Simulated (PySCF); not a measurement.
C5H6O2, SMILES C1O[C@@H](C=1)OC=C. Geometry optimised at PBE-D3(BJ)/def2-SVP. The structure was generated by enumeration; whether it is a known compound was not checked. One conformer was computed; it need not be the lowest.

These are PBE-D3(BJ)/def2-SVP (PySCF) values and carry that method's errors.

Harmonic wavenumbers (cm⁻¹): 103, 170, 183, 301, 388, 554, 607, 658, 695, 765, 814, 873, 918, 933, 948, 961, 1026, 1056, 1151, 1169, 1217, 1279, 1307, 1341, 1367, 1591, 1655, 2967, 3105, 3131, 3148, 3209, 3233. Rotational constants (GHz): 7.255, 1.957, 1.645; symmetry number 1.

Task: Work out the zero-point energy and the ideal-gas rigid-rotor harmonic-oscillator thermochemistry at 298.15 K and 1 atm.

Result: ZPE = ½ Σ hcν = ½ × 42824 cm⁻¹ = 256.14 kJ/mol. H − E(el) = 276.11 kJ/mol. Entropy in J/(mol K): translation 165.94, rotation 113.06, vibration 57.18, total 336.18. G − E(el) = 175.88 kJ/mol. Cp = 110.25 J/(mol K). Modes under 150 cm⁻¹ make the vibrational entropy uncertain.
